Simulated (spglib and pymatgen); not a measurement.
Space group Fm-3m (No. 225); a = 8.2094 Å, b = 8.2094 Å, c = 8.2094 Å, α = 90.00°, β = 90.00°, γ = 90.00°

| atom | site | symmetry | x | y | z |
|---|---|---|---|---|---|
| Ba | 8c | -43m | 0.2500 | 0.2500 | 0.2500 |
| Li | 4b | m-3m | 0.5000 | 0.5000 | 0.5000 |
| Os | 4a | m-3m | 0.0000 | 0.0000 | 0.0000 |
| O | 24e | 4m.m | 0.0000 | 0.0000 | 0.2332 |

Question: Compute the powder pattern for Cu Kα1 radiation (λ = 1.54056 Å).

Answer: Simulated powder pattern, Cu Kα1, λ = 1.54056 Å (kinematic, ideal powder, no thermal factors, no anomalous dispersion; the 30 strongest lines at most, above 1 %, up to 2θ = 90°):

```
2θ (°)  I/Imax (%)          hkl
------  ----------  -----------
18.71           46        (111)
30.78          100        (220)
36.26           24        (311)
37.94          5.6        (222)
44.09           31        (400)
48.28          9.3        (331)
54.73           40        (422)
58.36          9.4  (511)+(333)
64.12           19        (440)
67.44          9.1        (531)
72.80           18        (620)
75.94          2.9        (533)
76.98          1.3        (622)
81.09          6.5        (444)
84.15          5.2  (551)+(711)
89.20           23        (642)
```

Structure: Materials Project mp-10584, relaxed with DFT. By spglib and pymatgen, symprec 0.01 Å.
